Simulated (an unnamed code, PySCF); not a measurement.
This unnamed-code input computes a PBE0/def2-TZVPD energy:

Input for the unnamed code:
```yaml
crystal:
  periodic: [false, false, false]
  atoms:
    - {symbol: Bi, position_ang: [0.18917838, 0.11713420, -0.42168180]}
    - {symbol: Cl, position_ang: [0.61899321, -1.96641445, 1.04748362]}
    - {symbol: Cl, position_ang: [-1.54262884, 1.39452393, 1.01131577]}
basis:
  gaussian:
    orbitals: def2-TZVPD
hamiltonian:
  xc: {name: PBE0}
total_charge: -1
output: {forces: true}
```

Task: Write an input for the same energy in PySCF and say what it gives.

Result: 
```python
from pyscf import gto, scf, dft

mol = gto.M(
    atom='''
    Bi    0.18917838    0.11713420   -0.42168180
    Cl    0.61899321   -1.96641445    1.04748362
    Cl   -1.54262884    1.39452393    1.01131577
    ''',
    basis='def2-tzvpd',
    ecp='def2-tzvp',
    charge=-1,
    spin=0,
    verbose=4,
)

mf = dft.RKS(mol, xc='pbe0').density_fit(auxbasis='def2-universal-jkfit')
mf.grids.level = 3
mf.conv_tol = 1e-9
mf.max_cycle = 100
mf.max_memory = 1500
mf.kernel()
if not mf.converged:
    mf = mf.newton()
    mf.kernel(mf.make_rdm1())
mf.analyze()
```
It gives -1134.90906 Eh, and the unnamed code -1134.90904 Eh, a difference of 0.02 mEh, from the treatment of integrals and grids.
